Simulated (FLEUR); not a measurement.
A self-consistent single point of ZrB2 (P6/mmm, 3 atoms in the cell) with FLEUR.

Method of the run: PBE, all-electron FLAPW (FLEUR), scalar-relativistic valence with spin-orbit coupling in second variation (FLEUR).

```
CELL_PARAMETERS angstrom
      3.16752     0.00000     0.00000
     -1.58376     2.74315     0.00000
      0.00000     0.00000     3.55239
ATOMIC_POSITIONS crystal
  Zr 0.00000 0.00000 0.00000
  B  0.33333 0.66667 0.50000
  B  0.66667 0.33333 0.50000
```

Reference input (self-consistent single point, DFT, PBE, all-electron FLAPW (FLEUR), scalar-relativistic valence): Kmax = 3.8 1/bohr; GmaxXC = 15.2 1/bohr; xcFunctional = pbe; jspins = 1; l_soc = F; mode = hist; fermiSmearingEnergy = 0.00499791 Htr; mesh (inpgen div1-3) = 16 16 12; inpgen gamma flag = true; Gmax = 15.2 1/bohr; numbands = 0; maxIterBroyd = 15. This run's input differs from it in these lines:

```diff
@@ -16,2 +16,3 @@
 &kpt div1=16 div2=16 div3=12 gamma=t /
+&soc 0.0 0.0 /
 &end /
@@ -29,5 +30,5 @@
       <magnetism jspins="1"/>
-      <soc l_soc="F" theta="0.0" phi="0.0" spav="F"/>
+      <soc l_soc="T" theta="0.0" phi="0.0" spav="F"/>
       <expertModes spex="0" secvar="F"/>
-      <geometryOptimization l_f="T" forcealpha="1.0" forcemix="BFGS" epsdisp="0.00001" epsforce="0.00001"/>
+      <geometryOptimization l_f="F" forcealpha="1.0" forcemix="BFGS" epsdisp="0.00001" epsforce="0.00001"/>
       <ldaU l_linMix="F" mixParam="0.05" spinf="1.0"/>
```

Output (repeated stretches shortened):

```
 Iteration:     1   Distance:      13.63325175 me/bohr^3
 Iteration:     2   Distance:      12.18810517 me/bohr^3
 Iteration:     3   Distance:       5.46823769 me/bohr^3
 Iteration:     4   Distance:       4.58581656 me/bohr^3
 Iteration:     5   Distance:       0.90358338 me/bohr^3
   [... 5 lines left out ...]
 Iteration:    11   Distance:       0.00038374 me/bohr^3
 Iteration:    12   Distance:       0.00034866 me/bohr^3
 Iteration:    13   Distance:       0.00001637 me/bohr^3
 Iteration:    14   Distance:       0.00000425 me/bohr^3
 Run finished successfully
 Stop message:
   all done

[file out, last iteration]
             iter=     14
[...]
          total density-effective poten   -5.9162265298E+03
          total charge density-energy d   -1.2259447131E+02
 Updated energy parameters for spin:           1
[...]
 fermi energy and band-weighting factors:
   [... 5 lines left out ...]

[...]
FERMIE:
          first approx. to ef    (T=0)  :   0.474298 htr   (energy of the highest occ. eigenvalue)
          number of occ. states  (T=0)  :       5541
          first approx. to seigv (T=0)  :  -5.718357 htr
          sum of weights of occ. states :  18.000000
          sum of semicore charge        :   0.000000 e
FERHIS:  Fermi-Energy by histogram:
          bandgap                     :   0.000000 htr
   [... lines left out ...]
          charge neutrality (T=0)     :   0.000000    (zero if the highest occ. eigenvalue is "entirely" occupied)
     EF_NEWTON:  Adjust Fermi-Energy by Newton-Method.
 Direct bandgap for spin            1 :    1.6158206505017314E-002  Htr
 ---->    free energy=                     -3649.0270928953 htr
   [... lines left out ...]
 TOTAL FORCE FOR ATOM TYPE=  2  X=  2.993   Y= -1.728   Z=  3.357
                       FX_TOT= 0.000000 FY_TOT= 0.000000 FZ_TOT= 0.000000
No new postions, force convergence required= 0.00001; max force distance= 0.00000
---->    distance of charge densities for spin  1                 it=   14:     0.000004 me/bohr**3
GENERALIZED ANDERSON MIXING: alpha=   0.05000 History-length=13
     ******* it= 14  is completed********
```

The run converged in 14 iterations. 

The starting cell comes from a database of computed structures (which also holds hypothetical and non-ambient phases and stackings), without a prior relaxation at this level. Values depend on the basis (sphere radii, cutoffs, local orbitals), which need not be converged. The log's line on a gap gives a spacing of levels on this mesh, which the program prints for metals too.

Cost on one core of a shared machine: roughly 2 min.
